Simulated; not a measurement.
Unnamed-code run on AuZn (P4mm, 2 atoms in the cell): relaxation of the atoms.

Method: PBE (plane waves, PAW; the unnamed code).

The change in words: one atom moved by 0.15 angstrom; relax: default → atoms; relax.f_tol: default → 0.1 eV/Å. Reference geometry:
```xyz
2
Lattice="3.1406 0.0000 0.0000 0.0000 3.1406 0.0000 0.0000 0.0000 3.1406" Properties=species:S:1:pos:R:3 pbc="T T T"
Zn     1.5703     1.5703     1.5703
Au     0.0000     0.0000     0.0000
```

Reference input (self-consistent single point, DFT, PBE, plane waves, default PAW files): basis.ecutwfc = 30.9 Ry; kpoints.mp_grid.grid = 11 11 11; hamiltonian.xc = pbe; hamiltonian.pseudopotentials = {kind: paw} (the program's default PAW files); scf.occupations.method = fermi_dirac; scf.occupations.width = 0.0073 Ry. This run's input differs from it in these lines:

```diff
@@ -6,3 +6,3 @@
   atoms:
-    - { symbol: Zn, position: [0.50000000, 0.50000000, 0.50000000] }
+    - { symbol: Zn, position: [0.50000000, 0.50000000, 0.54776200] }
     - { symbol: Au, position: [0.00000000, 0.00000000, 0.00000000] }
@@ -21,2 +21,4 @@
     width: 0.0073 Ry
+relax:
+  f_tol: 0.1
 output:
```

Output (repeated stretches shortened):

```
   [... SCF lines of the steps left out ...]
relax step   1: F+E_penalty+E_count = -16468.72451203 eV  Δ(F+E_penalty+E_count) = +0.000e0 eV  max|allowed force component| = 5.813e-1 eV/Å  Δτ_max = 0.0000 Å  (6 SCF iters, dr2 threshold 1.00e-4 eV, accepted)
relax step   2: F+E_penalty+E_count = -16468.76084588 eV  Δ(F+E_penalty+E_count) = -3.633e-2 eV  max|allowed force component| = 2.367e-1 eV/Å  Δτ_max = 0.0444 Å  (5 SCF iters, dr2 threshold 2.11e-5 eV, accepted)
relax step   3: F+E_penalty+E_count = -16468.76809836 eV  Δ(F+E_penalty+E_count) = -7.252e-3 eV  max|allowed force component| = 2.904e-3 eV/Å  Δτ_max = 0.0302 Å  (7 SCF iters, accepted)
the relaxation is at rest under the 8 symmetry operations that the run kept from its start: a minimum is not shown …
Free energy (F): -16468.768098 eV
Internal energy: -16468.752969 eV  (E = F + TS)
E sigma→0 (E₀):  -16468.760534 eV
Entropy (-TS):   -0.015129 eV (-7.564 meV/atom)
Fermi energy:    17.173340 eV
--- Forces (eV/Å), atoms counted from 1 ---
  atom   1  Zn     0.00000000     0.00000000    -0.00287667
  atom   2  Au     0.00000000     0.00000000     0.00293206
--- Stress (GPa, compression-positive) ---
        5.685469       0.000000       0.000000
        0.000000       5.685469       0.000000
        0.000000       0.000000       5.685459
  P = ⅓ Tr σ = 5.6855 GPa (56.855 kbar)
  The stress holds the Pulay correction. Without it, at fixed plane waves, as pw.x and ABINIT print it: P = 5.5825 GPa
--- Relaxed structure (3 steps of the walk, 3 accepted, 0 SCFs on fresh bases) ---
  F+E_penalty+E_count = -16468.76809836 eV   max|allowed force component| = 2.904e-3 eV/Å
  atoms:
    - { symbol: Zn, position: [0.5, 0.5, 0.5240009358517461] }
    - { symbol: Au, position: [-6.132460697607858e-35, 0.0, 0.02376106414825388] }
```

The run converged.  The full log also holds: “iter 5 did not close the SCF: its close was put off for the readings that it lacked (scf_convergence_deferred on its scf_iter line)”.

Summary of the result:
```
Quantity                                                 Result
-----------------------------------------------  --------------
Free energy E − TS (on the zero of these files)  -16468.7681 eV
Fermi level (on the code's own zero)                   17.17 eV
Pressure                                               5.69 GPa
Largest force (vector length)                        0.003 eV/Å
Relaxation steps                                              3
```

The starting cell has typed, rounded lattice constants, without a prior relaxation at this level. Its lattice was rescaled by up to half a per cent. For this run, on top of that: one atom moved by 0.15 angstrom. The relaxation keeps the symmetry of its start, so its end need not be a minimum. The unnamed code's pressure includes its estimate of the finite-basis (Pulay) stress.

Keys are those of the unnamed code.
